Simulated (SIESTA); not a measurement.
Worked example: self-consistent single point of a (001) slab of Hf (cut from a parent of space group no. 194; 4 atoms in the cell) in SIESTA.

Method: GGA PBE, numerical atomic orbitals TZP, PseudoDojo PBE standard norm-conserving potentials (rewritten from UPF to PSML) (SIESTA).

The change in words: vacuum of 5 angstrom (first run: 10 Å). Reference geometry:
```
CELL_PARAMETERS angstrom
      3.18216     0.00000     0.00000
     -1.59108     2.75583     0.00000
      0.00000     0.00000    17.67890
ATOMIC_POSITIONS crystal
  Hf 0.01132 0.02503 0.71817
  Hf 0.97040 0.97636 0.42546
  Hf 0.37985 0.67161 0.28015
  Hf 0.63843 0.32699 0.57623
```

Reference input (self-consistent single point, DFT, GGA PBE, numerical atomic orbitals TZP, PseudoDojo PBE standard norm-conserving potentials (rewritten from UPF to PSML)): XC.functional = GGA; XC.authors = PBE; potentials = PseudoDojo PBE standard; PAO.BasisSize = TZP; PAO.EnergyShift = 0.005 Ry; MeshCutoff = 300 Ry; kgrid.MonkhorstPack = 10 10 1; OccupationFunction = MP; OccupationMPOrder = 0; ElectronicTemperature = 100 meV; MaxSCFIterations = 150; SCF.Mixer.Method = Broyden. This run's input differs from it in these lines:

```diff
@@ -13,3 +13,3 @@
     -1.591081000    2.755833000    0.000000000
-     0.000000000    0.000000000   17.678900000
+     0.000000000    0.000000000   12.743729000
 %endblock LatticeVectors
@@ -17,6 +17,6 @@
 %block AtomicCoordinatesAndAtomicSpecies
-    -0.003812230    0.068989523   12.696420255  1
-    -0.056574067   -0.065139625    7.521576399  1
-     0.140153552    1.850858780    4.952690798  1
-     1.511315336    0.901121565   10.187130226  1
+    -0.003812230    0.068989523   10.243727963  1
+     1.534506933    2.690693375    5.068881928  1
+     0.140153552    1.850858780    2.500001037  1
+     1.511315336    0.901121565    7.734436748  1
 %endblock AtomicCoordinatesAndAtomicSpecies
```

Output, abridged:

```
        iscf     Eharris(eV)        E_KS(eV)     FreeEng(eV)     dDmax    Ef(eV) dHmax(eV)
   scf:    1    -6104.959942    -6129.312803    -6129.343963  1.612671 -3.506296 10.363445
   scf:    2    -5601.323352    -5977.036596    -5977.048510  0.446249 -3.638608 57.027269
   scf:    3    -6155.735158    -6135.974089    -6136.008111  0.281469 -3.623562  5.554479
   scf:    4    -6134.902464    -6136.200562    -6136.236198  0.110265 -3.863190  5.424692
   scf:    5    -6136.415429    -6136.595551    -6136.628295  0.039733 -3.911326  2.496240
   [... 10 lines left out ...]
   scf:   16    -6136.874095    -6136.874100    -6136.908236  0.000059 -4.020056  0.003654
   scf:   17    -6136.874097    -6136.874099    -6136.908236  0.000175 -4.019805  0.002544
   scf:   18    -6136.874105    -6136.874102    -6136.908236  0.000177 -4.020110  0.001351
   scf:   19    -6136.874099    -6136.874100    -6136.908237  0.000062 -4.020008  0.000876
SCF Convergence by DM+H criterion
max |DM_out - DM_in|         :     0.0000618552
max |H_out - H_in|      (eV) :     0.0008764407
SCF cycle converged after 19 iterations

Using DM_out to compute the final energy and forces

siesta: E_KS(eV) =            -6136.8741

siesta: E_KS - E_eggbox =     -6136.8741

siesta: Atomic forces (eV/Ang):
     1   -0.106686   -0.127465   -0.117126
     2    0.266689    0.169332   -0.277213
     3   -0.262293   -0.115959    0.112746
     4    0.103559    0.074210    0.282691
   Tot    0.001269    0.000119    0.001098
   Max    0.282691
   Res    0.184637    sqrt( Sum f_i^2 / 3N )
   Max    0.282691    constrained

Stress tensor Voigt[x,y,z,yz,xz,xy] (kbar):       31.73       38.95       66.98        1.99       -5.75       -8.55
(Free)E + p*V (eV/cell)    -6140.1091
   [... lines left out ...]
siesta: FreeEng =     -6136.908237
   [... lines left out ...]
siesta:     0.019807   -0.005335   -0.003588
siesta:    -0.005335    0.024309    0.001241
siesta:    -0.003588    0.001241    0.041808

siesta: Cell volume =        111.756221 Ang**3

siesta: Pressure (static):
siesta:                Solid            Molecule  Units
siesta:          -0.00031194         -0.00033415  Ry/Bohr**3
siesta:          -0.02864112         -0.03068019  eV/Ang**3
siesta:         -45.88813224        -49.15509001  kBar
```

The run converged in 19 iterations. Against the reference run the free energy drops by 93.5 meV/atom and the largest force goes from 0.742 to 0.420 eV/Å.

The starting cell was generated: these elements placed on a structure prototype, without a prior relaxation; it need not be a known phase or ordering of this composition. The slab is cut from that crystal, and its faces are unrelaxed. Its atoms were displaced at random. Values carry the incompleteness of an atom-centred basis.

Cost on one core of a shared machine: roughly 50 s.
